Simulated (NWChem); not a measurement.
C3H5FSi; SMILES C#C[C@@H](F)[SiH3]

Results from NWChem. All runs use the structure optimised with PBE0/def2-SVP. B3LYP is NWChem's, with the RPA form of VWN correlation.

For level B3LYP/def2-TZVP:

- highest occupied level (eV): -7.56
- orbital gap (eV): 7.05
- dipole (D): 1.62

Question: Estimate the same quantities for level PBE/def2-TZVP.

Answer: 
| Property | Value |
|---|---|
| highest occupied level (eV) | -6.54 |
| orbital gap (eV) | 5.24 |
| dipole (D) | 1.48 |
